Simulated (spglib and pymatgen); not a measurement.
# VRe in Cmmm

Space group Cmmm (No. 65); a = 3.0297 Å, b = 4.3733 Å, c = 4.2306 Å, α = 90.00°, β = 90.00°, γ = 90.00°

```json
[
 {"atom": "V", "site": "2c", "symmetry": "mmm", "x": "0.0000", "y": "0.5000", "z": "0.5000"},
 {"atom": "Re", "site": "2a", "symmetry": "mmm", "x": "0.0000", "y": "0.0000", "z": "0.0000"}
]
```

List all atoms of the conventional cell.

4 atoms, in fractional coordinates:

```csv
atom,x,y,z
V,0.0000,0.5000,0.5000
V,0.5000,0.0000,0.5000
Re,0.0000,0.0000,0.0000
Re,0.5000,0.5000,0.0000
```

The structure is the DFT-relaxed one (GGA, GGA+U or r2SCAN) of Materials Project entry mp-1216229. By spglib and pymatgen, symprec 0.01 Å.
